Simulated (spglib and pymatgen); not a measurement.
La(SiRu)2 in I4/mmm

Space group I4/mmm (No. 139); a = b = 4.232 Å, c = 9.982 Å, α = β = γ = 90.00°

```json
[
 {"atom": "La", "site": "2a", "symmetry": "4/mmm", "x": "0.0000", "y": "0.0000", "z": "0.0000"},
 {"atom": "Si", "site": "4e", "symmetry": "4mm", "x": "0.0000", "y": "0.0000", "z": "0.3587"},
 {"atom": "Ru", "site": "4d", "symmetry": "-4m2", "x": "0.0000", "y": "0.5000", "z": "0.2500"}
]
```

Question: Do the factor-group analysis of the Γ-point phonons.

Answer: Point group 4/mmm, 5 atoms in the primitive cell, 15 modes. Γ = A1g + B1g + 2Eg + 3A2u + 3Eu. Acoustic: A2u + Eu. IR active: 2A2u + 2Eu. Raman active: A1g + B1g + 2Eg. Silent: none. (Labels as in phonopy's character tables, standard setting.)

Question: State what symmetry allows for the dielectric, piezoelectric and elastic tensors.

Answer: 
```
Property                                                                                Value
------------------------  -------------------------------------------------------------------
Point group                                                                             4/mmm
Centre of inversion                                                                       yes
Chiral (Sohncke) group                                                                     no
Spontaneous polarisation                                                            forbidden
Dielectric tensor                                       2 independent; non-zero ε11, ε22, ε33
Piezoelectric tensor                                                                 all zero
Elastic tensor            6 independent; non-zero C11, C12, C13, C22, C23, C33, C44, C55, C66
```

(Cartesian frame: a along x, b in the xy plane; Voigt indices.)

The structure is the DFT-relaxed one (GGA, GGA+U or r2SCAN) of Materials Project entry mp-5105. By spglib and pymatgen, symprec 0.01 Å.
